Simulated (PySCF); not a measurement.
Gas-phase reaction: In2O + H2O2 ⇌ 2 InH + 3 O

Method: PySCF energies plus ideal-gas RRHO corrections (1 bar). † marks an energy on the PBE0/def2-TZVP geometry and frequencies; other levels use their own. MP2 freezes the core. Open shells (unrestricted): O (multiplicity 3); the rest are closed-shell singlets. Spin-orbit splitting is ignored; it lowers the true energy and changes the entropy of O. In: scalar-relativistic def2 core potential, no spin-orbit coupling. InH: computed as isolated molecules; such fragments, hydroxides, amides, oligomers or adducts are transient or little studied in the gas. MP2 isn't extrapolated to the basis-set limit.

PBE0/def2-TZVP gives ΔH°(298 K) = 1285 kJ.

### Question
What do ωB97X-V/def2-TZVP†, PBE0/def2-SVP†, MP2/def2-SVP† give?

### Answer
ωB97X-V/def2-TZVP†: 1306 kJ; PBE0/def2-SVP†: 1271 kJ; MP2/def2-SVP†: 1276 kJ. For scale, ΔH°(298 K) is 1285 kJ at this level, 1307 kJ at ωB97M-V/def2-TZVP†, and runs from 584 to 2376 kJ over the 18 levels computed († marks an energy on the PBE0/def2-TZVP geometry).
